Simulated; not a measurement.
## A self-consistent single point of MnO₂ (P1, 6 atoms in the cell) with the unnamed code

Level of theory: LDA (PW92)+U, PAW files made with PBE (plane waves; the unnamed code).

Input as run:

Input for the unnamed code:
```yaml
crystal:
  lattice:
    - [4.400420, 0.000000, 0.000000]
    - [0.000000, 4.400420, 0.000000]
    - [0.000000, 0.000000, 2.867080]
  atoms:
    - { symbol: Mn, position: [0.004076, -0.002490, -0.007311], spin: 4.0 }
    - { symbol: Mn, position: [0.500921, 0.492178, 0.501987], spin: 4.0 }
    - { symbol: O, position: [0.309764, 0.304900, -0.008081] }
    - { symbol: O, position: [0.694788, 0.697004, 0.007135] }
    - { symbol: O, position: [0.191475, 0.804609, 0.500953] }
    - { symbol: O, position: [0.798976, 0.203799, 0.505317] }
basis:
  ecutwfc: 420.0
kpoints:
  mp_grid:
    grid: [5, 5, 7]
hamiltonian:
  xc: lda
  pseudopotentials:
    paw: { folder: ./paw }
    kind: paw
  hubbard:
    sites:
      - { species: Mn, l: d, u_eff: 3.9 }
    projectors: ortho-atomic
magnetization:
  spin_polarized: true
scf:
  occupations:
    method: cold
    width: 0.1
output:
  forces: true
  eigenvalues: true
  stress: true
```

Output (repeated stretches shortened):

```
WARN dft: RAYON_NUM_THREADS=1 ignored (pool sized by the plan → 1); use --threads N
Pseudopotentials: kind: paw
Pseudopotential: Mn, paw, valence charge 15
Pseudopotential: O, paw, valence charge 6
Crystal: 6 atoms, lattice volume = 55.517 Å³
Basis set: ecut = 420 eV, 1073 PW (Γ)
Bands: 38, of which v1, the nominal top of the filled ones, is band 27 counted from 1 (26 counted from 0)
Symmetry: 1 space group operations
Space group: P1 (ITA 1), of the structure as read, at distance tolerance 3.8e-5 Å
Magnetic group: BNS 1.1 (UNI 1), of the structure as read, at distance tolerance 3.8e-5 Å
k-points: 88 of 175 (time reversal used)
PAW frozen core: Mn, regenerated for the run's functional, and the local potential with it
PAW frozen core: O, regenerated for the run's functional, and the local potential with it
Initial density: superposition of atomic densities (chi_scale 0.1, normalization cell, long waves kept (reshape's long-wave potential 0.00 eV rms))
Starting moments: Σ|m| = 8 μB on 2 of 6 sites
Initial wavefunctions: pseudopotential atomic-orbital guess
Eigensolver: davidson
Functional: x = slater, c = lda
SCF iter   1: F=—  HF=-9898.948770 eV  |F-HF|=—  |Δ(HF+E_count)|=         —  Δρ=1.07e-1 (↑1.07e-1 ↓9.03e-2)  dr2=1.91e1  dr2_m=3.99e-1  M=6.271 μB ∫|m|=7.516 μB  β_m=0.30  ethr=3.10e-3  ⟨swp⟩=5.5  Hψ=23561  notcnv=0
all-band conjugate gradients solve this SCF's bands
preconditioner: auto → Kerker (q_TF=auto, 2.716 Å⁻¹)
spin=Collinear: Kerker preconditioning applied to the charge; magnetization (m = ρ↑ − ρ↓) channel mixes plain (no charge-response kernel on spin).
SCF iter   2: F=—  HF=-9897.049069 eV  |F-HF|=—  |Δ(HF+E_count)|=    1.90e0  Δρ=3.98e-2 (↑3.92e-2 ↓3.98e-2)  dr2=1.03e0  dr2_m=3.94e-1  M=6.003 μB ∫|m|=7.530 μB  β_m=0.30  ethr=3.10e-3  ⟨swp⟩=2.6  Hψ=14735  notcnv=0  defer=562
SCF iter   3: F=—  HF=-9897.339465 eV  |F-HF|=—  |Δ(HF+E_count)|=   2.90e-1  Δρ=2.69e-2 (↑2.69e-2 ↓2.64e-2)  dr2=4.92e-1  dr2_m=1.91e-1  M=6.007 μB ∫|m|=7.466 μB  β_m=0.30  ethr=1.91e-3  ⟨swp⟩=2.5  Hψ=9927  notcnv=0  defer=613
   [... lines left out ...]
Mixer restart at iter 36: flushing history
SCF iter  37: F=—  HF=-9897.997570 eV  |F-HF|=—  |Δ(HF+E_count)|=         —  Δρ=9.39e-5 (↑9.39e-5 ↓3.63e-5)  dr2=4.15e-6  dr2_m=9.01e-7  M=0.000 μB ∫|m|=6.216 μB  β_m=0.82  ethr=8.18e-12  ⟨swp⟩=2.0  Hψ=9331  notcnv=0
SCF iter  38: F=—  HF=-9897.997571 eV  |F-HF|=—  |Δ(HF+E_count)|=   1.45e-7  S|Δr|=   1.81e-8  Δρ=4.24e-5 (↑2.63e-5 ↓4.24e-5)  dr2=1.38e-6  dr2_m=1.47e-7  M=0.000 μB ∫|m|=6.216 μB  β_m=0.77  ethr=8.18e-12  ⟨swp⟩=4.0  Hψ=17643  notcnv=0
SCF iter  39: F=—  HF=-9897.997571 eV  |F-HF|=—  |Δ(HF+E_count)|=   4.04e-8  S|Δr|=   4.34e-7  Δρ=4.64e-5 (↑4.64e-5 ↓2.20e-5)  dr2=2.11e-6  dr2_m=9.94e-8  M=0.000 μB ∫|m|=6.216 μB  β_m=0.67  ethr=8.18e-12  ⟨swp⟩=3.1  Hψ=15514  notcnv=0
SCF iter  40: F=-9897.997570 eV  HF=-9897.997570 eV  |F-HF|=1.44e-8  |Δ(HF+E_count)|=   2.60e-7  S|Δr|=   1.43e-7  Δρ=1.27e-5 (↑6.99e-6 ↓1.27e-5)  dr2=5.78e-8  dr2_m=3.68e-8  M=0.000 μB ∫|m|=6.216 μB  ethr=8.18e-12  ⟨swp⟩=2.0  Hψ=25627  notcnv=0
SCF 1 converged in 40 iterations: F = -9897.997570 eV  dr2 = 5.78e-8
WARN: the starting moments were not kept: 1 of 2 ended reversed and 1 kept their direction, counting a site from 0.1 μB …
Stability not checked (fill_not_monotonic)
SCF converged after 40 iterations
Magnetization: 0.0000 μB (27.0000 up, 27.0000 down)
Absolute magnetization: 6.2401 μB (∫|ρ↑−ρ↓|, with the PAW one-centre terms)
Spin contamination: 3.0573 ħ² per cell (⟨S²⟩ above its minimum at these occupations)
Per-site moments (μB) at R_I (Å): [(2.5024037330436726, 0.7592944433021654), (-2.4650736465725513, 0.7528132908227833), (-0.025523064329021853, 0.7561050041436915), (-0.016870710970912407, 0.7775476345719403), (0.015470471839169352, [...]
Free energy (F): -9897.997570 eV
F+E_penalty+E_count: -9897.997572 eV  (lagrangian_ev)
Harris-Foulkes:  -9897.997570 eV  (|F-HF|=1.44e-8)
Internal energy: -9897.997570 eV  (E = F + TS)
E sigma→0 (E₀):  -9897.997570 eV
Fermi energy:    10.291295 eV
Smearing:        width narrowed from 0.1000 eV (input) to 0.0328 eV after iteration 36, whose occupations did not sum to the number of electrons (Fermi level …
Step filling:    the computed levels leave a gap of 0.2134 eV = 6.5 smearing widths
   [... lines left out ...]
       -7.672689      -0.678488      -1.045188
       -0.678484      -8.222322      -1.045515
       -1.045193      -1.045516      -6.050796
  P = ⅓ Tr σ = -7.3153 GPa (-73.153 kbar)
  The stress holds the Pulay correction. Without it, at fixed plane waves, as pw.x and ABINIT print it: P = -8.3638 GPa
--- Band table (eV; the first three rows and the last of 176) ---
  k-point 0 ↑: bands = ["-71.1595", "-67.9509", "-40.2530", "-40.1766", "-40.1183", "-37.1531", "-37.0592", "-37.0448", "-9.1802", "-7.2042", "-6.8527", "-6.7376", "2.1361", "3.3550", "3.3874", "4.4893", "4.8366", "6.3080", "6.4818", "6.5425", [...]
  k-point 1 ↑: bands = ["-71.1577", "-67.9489", "-40.2745", "-40.1734", "-40.1167", "-37.1786", "-37.0573", "-37.0408", "-8.9722", "-7.1515", "-6.8848", "-6.7561", "2.4411", "3.5157", "3.5897", "4.4010", "4.4303", "5.8718", "6.4274", "6.7550", [...]
  k-point 2 ↑: bands = ["-71.1537", "-67.9444", "-40.3220", "-40.1661", "-40.1132", "-37.2362", "-37.0529", "-37.0316", "-8.4221", "-7.1021", "-6.9558", "-6.7987", "3.2352", "3.8693", "3.8858", "4.1439", "4.4967", "4.8931", "5.9677", "6.3957", [...]
  k-point 87 ↓: bands = ["-71.0860", "-67.9880", "-40.2105", "-40.1033", "-40.0588", "-37.2068", "-37.0886", "-37.0748", "-8.3434", "-7.8057", "-7.0036", "-6.8793", "2.6692", "3.9708", "4.1541", "4.5421", "4.5990", "5.3277", "6.0990", "6.3064", [...]
Occupation matrices written to occupation_matrices
```

The run converged in 40 iterations.

The starting cell comes from a database of computed structures (which also holds hypothetical and non-ambient phases and stackings), without a prior relaxation at this level. Its atoms were displaced at random from the sites of space group no. 136. The magnetic order is the one reached from the typed start; others were not searched systematically. With U or open f shells several self-consistent states can exist. The program warned that a starting moment was not kept. With a pressure of about -7 GPa the cell is away from its equilibrium volume at this level. Forces in this geometry exceed 1 eV/Å. The unnamed code's pressure includes its estimate of the finite-basis (Pulay) stress. Without the estimate this run gives -8.36 GPa.

These are the values that this program gave, and no reference: magnets with a U can end in a higher state.

Cost on one core of a shared machine: roughly 90 s.
